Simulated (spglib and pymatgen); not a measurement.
Space group R-3c, hexagonal axes (No. 167); a = b = 5.515 Å, c = 13.549 Å, α = β = 90.00°, γ = 120.00°

| atom | site | symmetry | x | y | z |
|---|---|---|---|---|---|
| Mg | 6b | -3. | 0.0000 | 0.0000 | 0.0000 |
| Ag | 6a | 32 | 0.0000 | 0.0000 | 0.2500 |
| F | 18e | .2 | 0.4384 | 0.4384 | 0.2500 |

Problem. With the formal charges Mg +2, Ag +1, F -1, give the electrostatic site potentials and the Ewald energy per formula unit.

Solution. Ewald energy -45.38 eV per MgAgF3 (-4379 kJ/mol). Potentials: Mg (6b) -22.39 V, Ag (6a) -10.31 V, F (18e) 11.89 V (zero of potential: the cell average). This is the point-charge term alone, without repulsion, polarisation or covalency.

Structure: Materials Project mp-998418, relaxed with DFT. By spglib and pymatgen, symprec 0.01 Å.
